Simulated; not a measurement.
Input and output of a self-consistent single point for the (100) slab of ZnF2 (cut from a parent of space group no. 136; 12 atoms in the cell) (unnamed code).

Level of theory: PBE (plane waves, PAW; the unnamed code).

```xyz
12
Lattice="4.6765 0.0000 0.0000 0.0000 3.1143 0.0000 0.0000 0.0000 22.8572" Properties=species:S:1:pos:R:3 pbc="T T T"
Zn     0.0000     0.0000    10.2595
Zn     2.3382     1.5572     7.9212
F      1.4170     0.0000     7.0000
F      0.9213     1.5572     9.3382
F      3.7552     1.5572    11.1807
F      3.2595     0.0000     8.8425
Zn     0.0000     0.0000    14.9360
Zn     2.3382     1.5572    12.5977
F      1.4170     0.0000    11.6765
F      0.9213     1.5572    14.0147
F      3.7552     1.5572    15.8572
F      3.2595     0.0000    13.5190
```

Reference input (self-consistent single point, DFT, PBE, plane waves, default PAW files): basis.ecutwfc = 420 eV; kpoints.mp_grid.grid = 3 5 1; hamiltonian.xc = pbe; hamiltonian.pseudopotentials = {kind: paw} (the program's default PAW files); scf.occupations.method = fermi_dirac; scf.occupations.width = 0.01 eV. This run's input differs from it in these lines:

Input for the unnamed code:
```diff
@@ -20,3 +20,3 @@
 basis:
-  ecutwfc: 420.0
+  ecutwfc: 295.0
 kpoints:
```

Output (repeated stretches shortened):

```
SCF iter   1: F=—  HF=-19740.764109 eV  |F-HF|=—  |Δ(HF+E_count)|=         —  Δρ=2.14e-2  dr2=3.49e-1  ethr=1.77e-3  ⟨swp⟩=7.2  Hψ=1678  notcnv=0  defer=5
all-band conjugate gradients solve this SCF's bands
preconditioner: auto → Resta (q_TF=auto, 2.247 Å⁻¹)
SCF iter   2: F=—  HF=-19740.663767 eV  |F-HF|=—  |Δ(HF+E_count)|=   1.00e-1  Δρ=7.46e-3  dr2=5.62e-2  ethr=3.36e-4  ⟨swp⟩=2.0  Hψ=786  notcnv=0  defer=42
   [... lines left out ...]
SCF iter   5: F=—  HF=-19740.672064 eV  |F-HF|=—  |Δ(HF+E_count)|=   3.10e-4  Δρ=8.81e-5  dr2=2.40e-5  ethr=1.15e-6  ⟨swp⟩=2.0  Hψ=641  notcnv=0  defer=42
SCF iter   6: F=—  HF=-19740.672156 eV  |F-HF|=—  |Δ(HF+E_count)|=   9.24e-5  Δρ=5.29e-5  dr2=4.52e-6  ethr=2.31e-8  ⟨swp⟩=2.0  Hψ=676  notcnv=0  defer=42
SCF iter   7: F=—  HF=-19740.672154 eV  |F-HF|=—  |Δ(HF+E_count)|=   1.74e-6  Δρ=1.70e-5  dr2=5.08e-7  ethr=4.34e-9  ⟨swp⟩=2.0  Hψ=666  notcnv=0  defer=42
SCF iter   8: F=-19740.672155 eV  HF=-19740.672155 eV  |F-HF|=4.85e-8  |Δ(HF+E_count)|=   5.64e-7  Δρ=3.87e-6  dr2=4.02e-8  ethr=9.62e-11  ⟨swp⟩=14.7  Hψ=2096  notcnv=0
SCF 1 converged in 8 iterations: F = -19740.672155 eV  dr2 = 4.02e-8
Free energy (F): -19740.672155 eV
Internal energy: -19740.672155 eV  (E = F + TS)
E sigma→0 (E₀):  -19740.672155 eV
Fermi energy:    -1.643558 eV
--- Forces (eV/Å), atoms counted from 1 ---
  atom   1  Zn     0.15000214     0.00000000    -0.02971307
  atom   2  Zn    -1.07528884     0.00000000    -0.69879601
  atom   3  F      0.96412893     0.00000000     0.34467971
  atom   4  F     -0.14773037     0.00000000     0.22566494
  atom   5  F      0.02080441     0.00000000    -0.05228345
  atom   6  F      0.08807520     0.00000000    -0.43817918
  atom   7  Zn    -1.07528884     0.00000000     0.69879601
  atom   8  Zn     0.15000214     0.00000000     0.02971307
  atom   9  F      0.02080441     0.00000000     0.05228345
   [... lines left out ...]
  atom  12  F     -0.14773037     0.00000000    -0.22566494
--- Stress (GPa, compression-positive) ---
        1.279931       0.000000      -0.000000
        0.000000       0.206808       0.000000
       -0.000000       0.000000       1.480277
  P = ⅓ Tr σ = 0.9890 GPa (9.890 kbar)
  The stress holds the Pulay correction. Without it, at fixed plane waves, as pw.x and ABINIT print it: P = -18.9535 GPa
```

The run converged in 8 iterations. Against the reference run the free energy goes up by 540 meV/atom, the largest force goes from 1.263 to 1.282 eV/Å and the gap on the mesh goes from 3.628 to 3.690 eV.

The starting cell has typed, rounded lattice constants, without a prior relaxation at this level. The slab is cut from that crystal, and its faces are unrelaxed. Its lattice was rescaled by up to half a per cent. Spin polarisation is off, though cut faces can carry moments; a gap of a slab can lie between surface states. Forces in this geometry exceed 1 eV/Å. The cutoff lies below the one recommended for these files.
